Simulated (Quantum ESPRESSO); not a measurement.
Worked example: self-consistent single point of Li2Se (I4mm, 3 atoms in the cell) in Quantum ESPRESSO.

Level of theory: LDA (PZ), GBRV 1.5 ultrasoft (LDA) pseudopotentials (plane waves; Quantum ESPRESSO).

```
CELL_PARAMETERS angstrom
      0.00000     2.98500     2.98500
      2.98500     0.00000     2.98500
      2.98500     2.98500     0.00000
ATOMIC_POSITIONS crystal
  Li 0.25000 0.25000 0.25000
  Li 0.75000 0.75000 0.75000
  Se 0.00838 0.00838 0.99162
```

Reference input (self-consistent single point, DFT, LDA (PZ), plane waves, GBRV 1.5 ultrasoft (LDA) pseudopotentials): ecutwfc = 40 Ry; ecutrho = 200 Ry; occupations = smearing; smearing = fermi-dirac; degauss = 0.000734986 Ry; potentials = {Li: li_lda_v1.4.uspp.F.UPF, Se: se_lda_v1.uspp.F.UPF}; K_POINTS = automatic 7 7 7 0 0 0; conv_thr = 1e-10 Ry; mixing_beta = 0.7. This run's input differs from it in these lines:

```diff
@@ -31,3 +31,3 @@
 K_POINTS automatic
-7 7 7  0 0 0
+4 4 4  0 0 0
 CELL_PARAMETERS alat
```

Log, with long lists cut:

```
     Self-consistent Calculation

     iteration #  1     ecut=    40.00 Ry     beta= 0.70

     Threshold (ethr) on eigenvalues was too large:
     Diagonalizing with lowered threshold

     total energy              =     -72.05968445 Ry
     estimated scf accuracy    <       0.08051568 Ry

     iteration #  2     ecut=    40.00 Ry     beta= 0.70

     total energy              =     -72.06144061 Ry
     estimated scf accuracy    <       0.00422989 Ry

     iteration #  3     ecut=    40.00 Ry     beta= 0.70

     total energy              =     -72.06311610 Ry
     estimated scf accuracy    <       0.00007313 Ry

   [... 5 blocks of this kind left out ...]

     iteration #  9     ecut=    40.00 Ry     beta= 0.70

     total energy              =     -72.06319867 Ry
     estimated scf accuracy    <          1.7E-10 Ry

     iteration # 10     ecut=    40.00 Ry     beta= 0.70
     End of self-consistent calculation

     the Fermi energy is     4.0573 ev

!    total energy              =     -72.06319867 Ry
     estimated scf accuracy    <          5.4E-12 Ry
     smearing contrib. (-TS)   =       0.00000000 Ry
     internal energy E=F+TS    =     -72.06319867 Ry

     convergence has been achieved in  10 iterations

     Forces acting on atoms (cartesian axes, Ry/au):

     atom    1 type  1   force =     0.00000000   -0.00000000    0.00306895
     atom    2 type  1   force =     0.00000000   -0.00000000    0.00306895
     atom    3 type  2   force =     0.00000000    0.00000000   -0.00613789

     Total force =     0.007517     Total SCF correction =     0.000000

          total   stress  (Ry/bohr**3)                   (kbar)     P=      -19.55
  -0.00013226   0.00000000   0.00000000          -19.46        0.00        0.00
   0.00000000  -0.00013226  -0.00000000            0.00      -19.46       -0.00
  -0.00000000  -0.00000000  -0.00013425           -0.00       -0.00      -19.75

   JOB DONE.
```

The run converged in 10 iterations. Against the reference run the free energy rises by 4.3 meV/atom, the pressure hardly changes (-2.02 to -1.96 GPa), the largest force moves little (0.160 to 0.158 eV/Å) and the gap on the mesh goes from 2.923 to 2.779 eV. The full log also holds: “c_bands:  5 eigenvalues not converged”.

The starting cell has typed, rounded lattice constants, without a prior relaxation at this level. Its lattice was rescaled by up to half a per cent. One atom was moved a little off its site on purpose.
